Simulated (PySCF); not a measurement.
CH6AsBO2.

```xyz
11

B     -0.2106     0.4026    -0.4703
As     0.3780    -0.4661     1.3030
H     -0.5472    -1.6591     1.1318
H     -0.6347     0.2951     2.1538
O     -0.5959     1.7060    -0.6003
H     -0.6588     2.1736     0.2400
O     -0.1082    -0.3697    -1.5765
C     -0.4121     0.1632    -2.8585
H     -0.2456    -0.6304    -3.5999
H     -1.4616     0.4955    -2.9122
H      0.2343     1.0237    -3.0955
```

Geometry: r2SCAN-D4/def2-SVP. The structure was generated by enumeration, and PubChem lists no compound with its InChIKey, so it may never have been made. Other conformers were not sampled.

Computed with PBE/pcSseg-1 in PySCF. Non-relativistic, no solvent.

Give the absolute GIAO shielding of each atom: isotropic value and principal components (ppm). (An estimate is asked for; the answer gives what the named calculation found.)


| atom | σ(iso) | σ11 | σ22 | σ33 | span |
|---|---|---|---|---|---|
| B1 | 61.3 | 43.8 | 59.6 | 80.5 | 36.8 |
| As2 | 1863.1 | 1697.9 | 1909.3 | 1982.3 | 284.4 |
| H3 | 29.0 | 21.9 | 24.7 | 40.3 | 18.4 |
| H4 | 29.7 | 22.7 | 25.4 | 41.0 | 18.3 |
| O5 | 155.7 | 9.4 | 220.8 | 236.9 | 227.6 |
| H6 | 26.9 | 21.6 | 26.0 | 33.0 | 11.4 |
| O7 | 196.9 | 67.2 | 211.2 | 312.2 | 245.1 |
| C8 | 125.9 | 96.9 | 103.5 | 177.4 | 80.5 |
| H9 | 27.6 | 23.7 | 25.7 | 33.3 | 9.7 |
| H10 | 27.3 | 23.4 | 25.1 | 33.3 | 9.9 |
| H11 | 27.3 | 23.4 | 25.2 | 33.4 | 9.9 |
